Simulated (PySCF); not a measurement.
A structure optimised at PBE-D3(BJ)/def2-SVP, used in a PySCF frequency run:

```xyz
6

Zn     0.0000     0.0000    -0.0567
Br     0.0000     0.0000    -2.3214
Ge     0.0000     0.0000     2.3216
H      1.2531     0.7235     2.8855
H     -1.2531     0.7235     2.8855
H      0.0000    -1.4469     2.8855
```

### Question
Write its SMILES, formula and point group.

### Answer
[GeH3][Zn][Br], BrGeH3Zn, C3v

### Question
What are its rotational constants (standard atomic weights)?

### Answer
79.827, 0.59458, 0.59458 GHz
